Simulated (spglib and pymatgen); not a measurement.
TiTlCuTe₃: one structure

The cell below is in an arbitrary setting: basis, origin, orientation and order of atoms are not standard.

```yaml
crystal:
  lattice:
    - [-4.20316, 0.00000, 9.70340]
    - [4.50167, 3.98035, 9.70340]
    - [-4.50167, 0.00000, -9.70340]
  atoms:
    - { symbol: Cu, position: [0.81109, 0.72497, 0.50686] }
    - { symbol: Cu, position: [0.76955, 0.22497, 0.16630] }
    - { symbol: Te, position: [0.52251, 0.22497, 0.16449] }
    - { symbol: Te, position: [0.98500, 0.72497, 0.83747] }
    - { symbol: Te, position: [0.05813, 0.72497, 0.50867] }
    - { symbol: Te, position: [0.62822, 0.72497, 0.04268] }
    - { symbol: Te, position: [0.59564, 0.22497, 0.83569] }
    - { symbol: Te, position: [0.95242, 0.22497, 0.63048] }
    - { symbol: Ti, position: [0.82369, 0.22497, 0.79769] }
    - { symbol: Ti, position: [0.75695, 0.72497, 0.87547] }
    - { symbol: Tl, position: [0.29018, 0.22497, 0.37008] }
    - { symbol: Tl, position: [0.29046, 0.72497, 0.30308] }
```

Problem. Determine the space group and list the independent atoms.

Solution. Monoclinic, point group 2/m, Pearson symbol mP12; the primitive cell holds 12 atoms. Sites, in one of the equivalent choices of origin:

Space group P2₁/m (No. 11); a = 8.705 Å, b = 3.980 Å, c = 10.575 Å, α = γ = 90.00°, β = 113.42°

```csv
atom,site,symmetry,x,y,z
Ti,2e,m,0.7111,0.2500,0.1777
Tl,2e,m,0.2835,0.2500,0.2836
Cu,2e,m,0.0797,0.2500,0.6005
Te,2e,m,0.0779,0.2500,0.8457
Te,2e,m,0.7491,0.2500,0.4438
Te,2e,m,0.4561,0.7500,0.1182
```

Coordinates from mp-9344 of the Materials Project (computed, not measured). (spglib and pymatgen; tolerance 0.01 Å.)
